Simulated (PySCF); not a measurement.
## Exercise with solution: chemical shift, span and skew from a shielding tensor

CH₇FN₂Si₂, SMILES N[Si@H]1NC[Si@H]1F. Atoms are numbered in the order given.

```xyz
13

N      1.7442    -1.7580    -0.2137
Si     0.1754    -1.1128    -0.5173
N     -0.8563    -0.9792     0.8862
C     -1.3148     0.4027     1.1145
Si    -0.4177     1.1605    -0.4014
F      0.7372     2.2452     0.0289
H      2.2086    -2.3658    -0.8796
H      2.3947    -1.3292     0.4362
H     -0.3171    -1.9484    -1.6565
H     -1.1707    -1.7027     1.5280
H     -0.9709     0.8269     2.0775
H     -2.4153     0.5153     1.0750
H     -1.2982     1.8743    -1.3731
```
Charge 0, spin multiplicity 1.

Coordinates come from a B3LYP-D3(BJ)/def2-SVP optimisation. The structure was generated by enumeration; whether it is a known compound was not checked. One conformer was computed; it need not be the lowest.

GIAO shieldings from PySCF with PBE/pcSseg-1, non-relativistic, no solvent. The symmetric part of the tensor of N3 has the principal values 132.5, 190.2, 260.6 ppm. The same nucleus in NH3 has σ = 267.0 ppm at this level (PySCF, at its B3LYP-D3(BJ)/def2-TZVP geometry).

Work out the isotropic shielding, the ¹⁵N shift against NH3, the span and the skew.


σ(iso) = (σ11 + σ22 + σ33)/3 = 194.4 ppm. δ = σ(ref) − σ(iso) = 267.0 − (194.4) = 72.6 ppm.
Span Ω = σ33 − σ11 = 128.1 ppm. Skew κ = 3(σ(iso) − σ22)/Ω = 0.10. Tumbling in solution averages the tensor to δ; in a static solid the shielding alone would spread this spin-1/2 line over Ω.
